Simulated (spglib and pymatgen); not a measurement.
Simulated powder pattern, Fe Kα, λ = 1.93735 Å (kinematic, ideal powder, no thermal factors, no anomalous dispersion; the 14 strongest lines at most, above 1 %, up to 2θ = 90°):

| 2θ (°) | I/Imax (%) |
|---|---|
| 20.20 | 30 |
| 33.28 | 100 |
| 39.24 | 15 |
| 41.07 | 3.2 |
| 47.78 | 33 |
| 52.38 | 5.4 |
| 59.47 | 40 |
| 63.49 | 6.9 |
| 69.89 | 21 |
| 73.60 | 6.8 |
| 79.64 | 19 |
| 83.20 | 2.2 |
| 89.09 | 7.7 |

**Question.** Pick the candidate that matches the pattern.
A) Cs2TlBiF6, Fm-3m (No. 225), a = b = c = 9.7705 Å, α = β = γ = 90.00°
B) Cs2KTlF6, Fm-3m (No. 225), a = b = c = 9.5671 Å, α = β = γ = 90.00°
C) Cs2KScF6, Fm-3m (No. 225), a = b = c = 9.3302 Å, α = β = γ = 90.00°
D) KTl2MoF6, Fm-3m (No. 225), a = b = c = 9.2668 Å, α = β = γ = 90.00°

**Answer.** B, Cs2KTlF6, Fm-3m (No. 225), a = b = c = 9.5671 Å, α = β = γ = 90.00°

Other candidates: Cs2KScF6, DFT-relaxed, Materials Project mp-1113131; Cs2TlBiF6, DFT-relaxed, Materials Project mp-557664; KTl2MoF6, DFT-relaxed, Materials Project mp-560959.

Structure: Materials Project mp-989526, relaxed with DFT. Analysis: spglib and pymatgen, 0.01 Å.
